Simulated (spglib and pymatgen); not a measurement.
**Cs$_{2}$PbClF$_{6}$ in Fm-3m**

Space group Fm-3m (No. 225); a = 9.9494 Å, b = 9.9494 Å, c = 9.9494 Å, α = 90.00°, β = 90.00°, γ = 90.00°

```
atom  site  symmetry       x       y       z
----  ----  --------  ------  ------  ------
Cs      8c      -43m  0.2500  0.2500  0.2500
Pb      4b      m-3m  0.5000  0.5000  0.5000
Cl      4a      m-3m  0.0000  0.0000  0.0000
F      24e      4m.m  0.0000  0.0000  0.2873
```

Task: Expand the sites to the full conventional cell.

Result: 40 atoms, in fractional coordinates:

```tsv
atom	x	y	z
Cs	0.2500	0.2500	0.2500
Cs	0.2500	0.2500	0.7500
Cs	0.2500	0.7500	0.2500
Cs	0.2500	0.7500	0.7500
Cs	0.7500	0.2500	0.2500
Cs	0.7500	0.2500	0.7500
Cs	0.7500	0.7500	0.2500
Cs	0.7500	0.7500	0.7500
Pb	0.0000	0.0000	0.5000
Pb	0.0000	0.5000	0.0000
Pb	0.5000	0.0000	0.0000
Pb	0.5000	0.5000	0.5000
Cl	0.0000	0.0000	0.0000
Cl	0.0000	0.5000	0.5000
Cl	0.5000	0.0000	0.5000
Cl	0.5000	0.5000	0.0000
F	0.0000	0.0000	0.2873
F	0.0000	0.0000	0.7127
F	0.0000	0.2127	0.5000
F	0.0000	0.2873	0.0000
F	0.0000	0.5000	0.2127
F	0.0000	0.5000	0.7873
F	0.0000	0.7127	0.0000
F	0.0000	0.7873	0.5000
F	0.2127	0.0000	0.5000
F	0.2127	0.5000	0.0000
F	0.2873	0.0000	0.0000
F	0.2873	0.5000	0.5000
F	0.5000	0.0000	0.2127
F	0.5000	0.0000	0.7873
F	0.5000	0.2127	0.0000
F	0.5000	0.2873	0.5000
F	0.5000	0.5000	0.2873
F	0.5000	0.5000	0.7127
F	0.5000	0.7127	0.5000
F	0.5000	0.7873	0.0000
F	0.7127	0.0000	0.0000
F	0.7127	0.5000	0.5000
F	0.7873	0.0000	0.5000
F	0.7873	0.5000	0.0000
```

Coordinates from mp-989549 of the Materials Project (computed, not measured). (spglib and pymatgen; tolerance 0.01 Å.)
